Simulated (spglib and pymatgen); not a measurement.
RbMnSe₂: one structure

The cell below is in an arbitrary setting: basis, origin, orientation and order of atoms are not standard.

```
CELL_PARAMETERS angstrom
      0.54244    -1.38536    -3.75993
      7.46713    -1.42624    -0.57155
    -13.90087    -2.27553    -1.16702
ATOMIC_POSITIONS crystal
  Mn 0.19725 0.12598 0.54530
  Rb 0.69725 0.12598 0.29530
  Se 0.69725 0.12598 0.94788
  Se 0.69725 0.12598 0.64272
```

Question: Reduce this cell to its standard setting and name the space group.

Answer: Tetragonal, point group -42m, Pearson symbol tI8; the primitive cell holds 4 atoms. Sites, in one of the equivalent choices of origin:

Space group I-4m2 (No. 119); a = b = 4.044 Å, c = 14.134 Å, α = β = γ = 90.00°

| atom | site | symmetry | x | y | z |
|---|---|---|---|---|---|
| Rb | 2a | -4m2 | 0.0000 | 0.0000 | 0.0000 |
| Mn | 2d | -4m2 | 0.5000 | 0.0000 | 0.2500 |
| Se | 4e | 2mm. | 0.0000 | 0.0000 | 0.3474 |

Coordinates from mp-29744 of the Materials Project (computed, not measured). Analysis: spglib and pymatgen, 0.01 Å.
